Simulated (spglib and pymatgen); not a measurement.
```cif
data_Cl24Cs8Mn4
_chemical_formula_sum 'Cs8 Mn4 Cl24'
_space_group_name_H-M_alt 'Fm-3m'
_space_group_IT_number 225
_space_group_name_Hall '-F 4 2 3'
_cell_length_a 10.27334
_cell_length_b 10.27334
_cell_length_c 10.27334
_cell_angle_alpha 90.000
_cell_angle_beta 90.000
_cell_angle_gamma 90.000
loop_
_atom_site_label
_atom_site_type_symbol
_atom_site_symmetry_multiplicity
_atom_site_Wyckoff_symbol
_atom_site_fract_x
_atom_site_fract_y
_atom_site_fract_z
_atom_site_occupancy
Cs1 Cs 8 c 0.25000 0.25000 0.25000 1
Mn1 Mn 4 a 0.00000 0.00000 0.00000 1
Cl1 Cl 24 e 0.00000 0.00000 0.22259 1
```

**Question.** Decompose the zone-centre vibrations into irreducible representations and say which are IR or Raman active.

**Answer.** Point group m-3m, 9 atoms in the primitive cell, 27 modes. Γ = A1g + Eg + T1g + 2T2g + 4T1u + T2u. Acoustic: T1u. IR active: 3T1u. Raman active: A1g + Eg + 2T2g. Silent: T1g + T2u. (Labels as in phonopy's character tables, standard setting.)

**Question.** State what symmetry allows for the dielectric, piezoelectric and elastic tensors.

**Answer.** 
| Property | Value |
|---|---|
| Point group | m-3m |
| Centre of inversion | yes |
| Chiral (Sohncke) group | no |
| Spontaneous polarisation | forbidden |
| Dielectric tensor | 1 independent; non-zero ε11, ε22, ε33 |
| Piezoelectric tensor | all zero |
| Elastic tensor | 3 independent; non-zero C11, C12, C13, C22, C23, C33, C44, C55, C66 |

(Cartesian frame: a along x, b in the xy plane; Voigt indices.)

Structure: Materials Project mp-1205772, relaxed with DFT. By spglib and pymatgen, symprec 0.01 Å.
